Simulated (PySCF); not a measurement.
Gas-phase reaction: 5 c-Si₃H₆ ⇌ 3 i-Si₄H₁₀ + 3 Si

Computed with PySCF and rigid-rotor harmonic-oscillator thermochemistry at 1 bar. † marks an energy on the PBE0/def2-TZVP geometry and frequencies; other levels use their own. MP2 and CCSD(T) freeze the core. 6-31G* has spherical d functions here. Open shells (unrestricted): Si (multiplicity 3); the rest are closed-shell singlets. Spin-orbit splitting is ignored; it lowers the true energy and changes the entropy of Si. B3LYP is the form with VWN-RPA correlation. c-Si₃H₆: computed as isolated molecules; such fragments, hydroxides, amides, oligomers or adducts are transient or little studied in the gas. MP2 isn't extrapolated to the basis-set limit. CCSD(T) isn't extrapolated to the basis-set limit.

```json
[
 {"level": "B3LYP/6-31G*", "ΔH°(298 K), kJ": "422"},
 {"level": "CCSD(T)/def2-SVP†", "ΔH°(298 K), kJ": "347"},
 {"level": "HF/6-31G*", "ΔH°(298 K), kJ": "?"},
 {"level": "HF/def2-TZVP†", "ΔH°(298 K), kJ": "?"},
 {"level": "MP2/def2-TZVPP†", "ΔH°(298 K), kJ": "?"},
 {"level": "PBE/def2-SVP", "ΔH°(298 K), kJ": "578"},
 {"level": "PBE/def2-TZVP†", "ΔH°(298 K), kJ": "593"},
 {"level": "PBE0/def2-SVP†", "ΔH°(298 K), kJ": "536"},
 {"level": "ωB97M-V/def2-TZVP†", "ΔH°(298 K), kJ": "?"},
 {"level": "ωB97X-V/def2-TZVP†", "ΔH°(298 K), kJ": "528"}
]
```

Task: Complete the blanks.

Result: 
- HF/6-31G*, ΔH°(298 K), kJ: 39
- HF/def2-TZVP†, ΔH°(298 K), kJ: 85
- MP2/def2-TZVPP†, ΔH°(298 K), kJ: 453
- ωB97M-V/def2-TZVP†, ΔH°(298 K), kJ: 491
